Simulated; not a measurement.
Relaxation path of Ga(Me)3(NH3) (intended: bonds 3 C–Ga, 9 C–H, 1 Ga–N, 3 H–N) (torsions set: C2-Ga1-C6-H7 = 60 deg, C2-Ga1-C10-H11 = 60 deg). Level of theory: PBE/def2-TZVP, restricted.

```xyz
17

Ga    -0.2769     0.1446     0.2267
C      0.0005     2.1405    -0.0987
H      1.0104     2.3743    -0.4528
H     -0.1478     2.7131     0.8226
H     -0.7027     2.5394    -0.8361
C      0.4337    -0.6541     1.9629
H     -0.0168    -0.1892     2.8454
H      1.5199    -0.5539     2.0554
H      0.2122    -1.7236     2.0271
C     -1.8238    -0.7843    -0.7258
H     -1.7233    -0.7084    -1.8122
H     -2.7953    -0.3516    -0.4693
H     -1.8672    -1.8529    -0.4927
N      1.3550    -0.6699    -1.1067
H      1.3238    -1.6853    -1.0816
H      2.2749    -0.3705    -0.7967
H      1.2232    -0.3686    -2.0676
```
Charge 0, spin multiplicity 1.

Energy above the end point at the optimiser's evaluations (trial steps that it rejected included):

| evaluation | kcal/mol |
|---|---|
| 1 | 1.44 |
| 2 | 0.58 |
| 4 | 0.28 |
| 5 | 0.15 |
| 6 | 0.24 |
| 8 | 0.07 |
| 9 | 0.03 |
| 11 | 0.01 |
| 12 | 0.00 |
| 13 | 0.00 |
| 15 | 0.00 |
| 16 | 0.00 |

Distances along the way (Å):

| evaluation | Ga1–N14 | Ga1–C2 | Ga1–C10 |
|---|---|---|---|
| 1 | 2.26 | 2.04 | 2.04 |
| 4 | 2.23 | 2.01 | 2.01 |
| 7 | 2.22 | 2.01 | 2.01 |
| 10 | 2.22 | 2.01 | 2.01 |
| 13 | 2.22 | 2.01 | 2.01 |
| 16 | 2.22 | 2.01 | 2.01 |

Outcome: the intended bonds are there; minimum (C3v).
